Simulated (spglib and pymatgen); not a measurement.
Space group R-3, hexagonal axes (No. 148); a = b = 12.3178 Å, c = 15.0888 Å, α = β = 90.00°, γ = 120.00°

| atom | site | symmetry | x | y | z |
|---|---|---|---|---|---|
| Co | 6c | 3. | 0.0000 | 0.0000 | 0.2447 |
| Co | 18f | 1 | 0.1661 | 0.3346 | 0.0860 |
| Ge | 18f | 1 | 0.0055 | 0.1644 | 0.1609 |
| Ge | 18f | 1 | 0.0646 | 0.4484 | 0.1156 |
| Te | 18f | 1 | 0.2789 | 0.2129 | 0.0653 |
| Te | 18f | 1 | 0.1609 | 0.1792 | 0.3345 |

Primitive lattice vectors (Å):
```
 6.1589   3.5558   5.0296
-6.1589   3.5558   5.0296
 0.0000  -7.1117   5.0296
```

**Question.** Give the reciprocal lattice vectors (with 2π) and the volume of the Brillouin zone.

**Answer.** rows in 1/Å:
```
 0.5101   0.2945   0.4164
-0.5101   0.2945   0.4164
 0.0000  -0.5890   0.4164
```

Zone volume 0.3753 Å⁻³.

**Question.** How many irreducible k-points remain of a Γ-centred 4×4×4 mesh, with time reversal?

**Answer.** 14 of 64.

**Question.** Which high-symmetry points and path would a band plot use?

**Answer.** Several could match; the one computed here: the path of Hinuma et al. (seekpath, lattice type hR1): Γ–T, T–H_2, H_0–L, L–Γ, Γ–S_0, S_2–F, F–Γ.

```json
[
 {"point": "Γ", "k1": "0.0000", "k2": "0.0000", "k3": "0.0000"},
 {"point": "T", "k1": "0.5000", "k2": "0.5000", "k3": "0.5000"},
 {"point": "H_2", "k1": "0.5001", "k2": "0.4999", "k3": "0.5000"},
 {"point": "H_0", "k1": "0.5000", "k2": "-0.4999", "k3": "0.4999"},
 {"point": "L", "k1": "0.5000", "k2": "0.0000", "k3": "0.0000"},
 {"point": "S_0", "k1": "0.4999", "k2": "-0.4999", "k3": "0.0000"},
 {"point": "S_2", "k1": "0.5001", "k2": "0.0000", "k3": "0.4999"},
 {"point": "F", "k1": "0.5000", "k2": "0.0000", "k3": "0.5000"}
]
```

The structure is the DFT-relaxed one (GGA, GGA+U or r2SCAN) of Materials Project entry mp-2994. (spglib and pymatgen; tolerance 0.01 Å.)
